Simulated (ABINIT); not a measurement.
**ABINIT run on Zr (P6_3/mmc, 4 atoms in the cell): self-consistent single point**

Method of the run: PBE, norm-conserving pseudopotentials (PseudoDojo nc-sr-05 PBE standard) (plane waves; ABINIT 10.0.3).

The input file:

```
# Zr, PseudoDojo nc-sr-05 PBE standard
pp_dirpath "./"
pseudos "Zr.upf"
acell 3*1.0
rprim
         6.0923434946    0.0000003241    0.0000000000
        -3.0461720279    5.2761240729    0.0000000000
         0.0000000000    0.0000000000   19.6021574366
natom 4
ntypat 1
znucl 40
typat 1 1 1 1
xred
         0.0000000000    0.0000000000    0.0000000000
         0.0000000000    0.0000000000    0.5000000000
         0.3333333333    0.6666666667    0.2500000000
         0.6666666667    0.3333333333    0.7500000000
ecut 33
ixc 11
occopt 7
tsmear 0.00367493
nband 31
kptopt 1
ngkpt 11 11 3
nshiftk 1
shiftk 0 0 0
nstep 50
toldfe 1.0e-09
prtwf 0
prtden 0
```

Log, with long lists cut:

```
 Symmetries : space group P6_3/m m c (#194); Bravais hP (primitive hexag.)

 -outvars: echo values of preprocessed input variables --------
            acell      1.0000000000E+00  1.0000000000E+00  1.0000000000E+00 Bohr
             ecut      3.30000000E+01 Hartree
              ixc          11
         kptrlatt       11    0    0      0   11    0      0    0    3
          kptrlen      5.88064723E+01
            natom           4
            nband          31
            ngfft          32      32     108
             nkpt          32
            nstep          50
             nsym          24
           ntypat           1
           occopt           7
            rprim      6.0923434946E+00  3.2410000000E-07  0.0000000000E+00
                      -3.0461720279E+00  5.2761240729E+00  0.0000000000E+00
                       0.0000000000E+00  0.0000000000E+00  1.9602157437E+01
          spgroup         194
           toldfe      1.00000000E-09 Hartree
           tsmear      3.67493000E-03 Hartree
            typat      1  1  1  1
             xred      0.0000000000E+00  0.0000000000E+00  0.0000000000E+00
                       0.0000000000E+00  0.0000000000E+00  5.0000000000E-01
                       3.3333333333E-01  6.6666666667E-01  2.5000000000E-01
                       6.6666666667E-01  3.3333333333E-01  7.5000000000E-01
            znucl       40.00000

== DATASET  1 ==================================================================

 Exchange-correlation functional for the present dataset will be:
  GGA: Perdew-Burke-Ernzerhof functional - ixc=11
 Citation for XC functional:
  J.P.Perdew, K.Burke, M.Ernzerhof, PRL 77, 3865 (1996)

 Real(R)+Recip(G) space primitive vectors, cartesian coordinates (Bohr,Bohr^-1):
 R(1)=  6.0923435  0.0000003  0.0000000  G(1)=  0.1641404  0.0947665  0.0000000
 R(2)= -3.0461720  5.2761241  0.0000000  G(2)= -0.0000000  0.1895331  0.0000000
 R(3)=  0.0000000  0.0000000 19.6021574  G(3)=  0.0000000  0.0000000  0.0510148
 Unit cell volume ucvol=  6.3009099E+02 bohr^3
 Angles (23,13,12)=  9.00000000E+01  9.00000000E+01  1.20000000E+02 degrees

 getcut: wavevector=  0.0000  0.0000  0.0000  ngfft=  32  32 108
         ecut(hartree)=     33.000   => boxcut(ratio)=   2.03116

12 -101130 2 -1 1622                          pspcod,pspxc,lmax,lloc,mmax
     nproj     2     2     2

   3.60935836E+03                                ecore*ucvol(ha*bohr**3)

_setup2: Arith. and geom. avg. npw (full set) are    5704.950    5704.932

--- !BeginCycle
solver: {iscf: 7, nstep: 50, nline: 4, wfoptalg: 0, }
tolerances: {toldfe: 1.00E-09, }
...

     iter   Etot(hartree)      deltaE(h)  residm     vres2
 ETOT  1  -202.38827205118    -2.024E+02 8.114E-02 4.345E+01
 ETOT  2  -202.47628701148    -8.801E-02 9.306E-03 1.048E+01
 ETOT  3  -202.47461819385     1.669E-03 2.813E-03 3.124E+01
 ETOT  4  -202.47764394727    -3.026E-03 2.361E-03 2.467E-02
 ETOT  5  -202.47764946170    -5.514E-06 2.218E-03 3.046E-03
 ETOT  6  -202.47764998276    -5.211E-07 9.725E-04 5.449E-04
 ETOT  7  -202.47765008212    -9.937E-08 8.179E-04 1.572E-05
 ETOT  8  -202.47765009175    -9.631E-09 5.106E-04 6.331E-08
 ETOT  9  -202.47765009335    -1.596E-09 9.008E-04 9.579E-09
 ETOT 10  -202.47765009368    -3.314E-10 4.268E-04 2.844E-09
 ETOT 11  -202.47765009375    -6.997E-11 6.313E-04 3.470E-11

 At SCF step   11, etot is converged :
  for the second time, diff in etot=  6.997E-11 < toldfe=  1.000E-09

 Cartesian components of stress tensor (hartree/bohr^3)
  sigma(1 1)= -6.70675400E-06  sigma(3 2)=  0.00000000E+00
  sigma(2 2)= -6.70675415E-06  sigma(3 1)=  0.00000000E+00
  sigma(3 3)= -2.01045124E-05  sigma(2 1)= -1.35737603E-13

 ----iterations are completed or convergence reached----

 reduced coordinates (array xred) for    4 atoms
       0.000000000000      0.000000000000      0.000000000000
       0.000000000000      0.000000000000      0.500000000000
       0.333333333333      0.666666666667      0.250000000000
       0.666666666667      0.333333333333      0.750000000000
 cartesian forces (eV/Angstrom) at end:
    1      0.00000000000000     0.00000000000000     0.00000000000000
    2      0.00000000000000     0.00000000000000     0.00000000000000
    3     -0.00000000000000    -0.00000000000000     0.00000000000000
    4     -0.00000000000000     0.00000000000000    -0.00000000000000
 frms,max,avg= 4.4818470E-27 1.1153279E-26   0.000E+00  0.000E+00  0.000E+00 e/A
 length scales=  1.000000000000  1.000000000000  1.000000000000 bohr
              =  0.529177208590  0.529177208590  0.529177208590 angstroms
 Fermi (or HOMO) energy (hartree) =   0.39553   Average Vxc (hartree)=  -0.41562
 Eigenvalues (hartree) for nkpt=  32  k points:
 kpt#   1, nband= 31, wtk=  0.00275, kpt=  0.0000  0.0000  0.0000 (reduced coord)
  -1.39682   -1.39476   -1.39333   -1.39123   -0.60664   -0.58934   -0.58917   -0.57595
  -0.57595   -0.57443   -0.57443   -0.57209   -0.57209   -0.57066   -0.57053   -0.57053
   0.19037    0.25092    0.25326    0.28669    0.39651    0.39815    0.42194    0.42194
   0.42611    0.42611    0.43346    0.43800    0.44023    0.44041    0.44756
      occupation numbers for kpt#   1
   2.00000    2.00000    2.00000    2.00000    2.00000    2.00000    2.00000    2.00000
   2.00000    2.00000    2.00000    2.00000    2.00000    2.00000    2.00000    2.00000
   2.00000    2.00000    2.00000    2.00000    0.70635    0.31322    0.00000    0.00000
   0.00000    0.00000    0.00000    0.00000    0.00000    0.00000    0.00000
 prteigrs : prtvol=0 or 1, do not print more k-points.

--- !EnergyTerms
comment             : Components of total free energy in Hartree
kinetic             :  5.77595267794744E+01
hartree             :  2.74379074065165E+01
xc                  : -4.00524435950901E+01
Ewald energy        : -1.54014292500724E+02
psp_core            :  5.72831294934069E+00
local_psp           : -1.20543356149990E+02
non_local_psp       :  2.12080568939352E+01
internal            : -2.02476288216537E+02
'-kT*entropy'       : -1.36187721514999E-03
total_energy        : -2.02477650093752E+02
total_energy_eV     : -5.50969705977186E+03
band_energy         : -1.98462816281158E+01
...

-Cartesian components of stress tensor (GPa)         [Pressure=  3.2871E-01 GPa]
- sigma(1 1)= -1.97319482E-01  sigma(3 2)=  0.00000000E+00
- sigma(2 2)= -1.97319486E-01  sigma(3 1)=  0.00000000E+00
- sigma(3 3)= -5.91495078E-01  sigma(2 1)= -3.99353749E-09

 Calculation completed.
```

The run converged in 11 iterations.

The starting cell was generated: these elements placed on a structure prototype, without a prior relaxation; it need not be a known phase or ordering of this composition. Its lattice was rescaled by a random factor within 2.5 % of one.

Cost on one core of a shared machine: roughly 4 min.
